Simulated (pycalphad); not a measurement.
## Effect of Zn content in Mg-Cu-Zn

All values are pycalphad results on the COST 507 light-alloy database (1999) (1 atm), not direct measurements. These are 1990s assessments: newer ones move some temperatures and phases. Amounts are mole fractions of atoms.

```tsv
alloy	liquidus (°C)	first solid	solidus (°C)	phases at 257 °C
Mg-1.59Cu-5.61Zn (at.%)	591	hcp	410	hcp 0.91, LAVES_C36 0.09
Mg-1.59Cu-11.23Zn (at.%)	540	hcp	368	hcp 0.79, MGZN 0.17, LAVES_C36 0.04
Mg-1.59Cu-16.84Zn (at.%)	483	hcp	363	hcp 0.66, MGZN 0.34
Mg-1.59Cu-22.46Zn (at.%)	417	hcp	356	hcp 0.55, MGZN 0.45
```

Database names, with the compositions (at.%) that they take in these runs: LAVES_C36: Zn 49-54 Mg 33 Cu 12-17; MGZN: Zn 46-49 Mg 48 Cu 3-6.
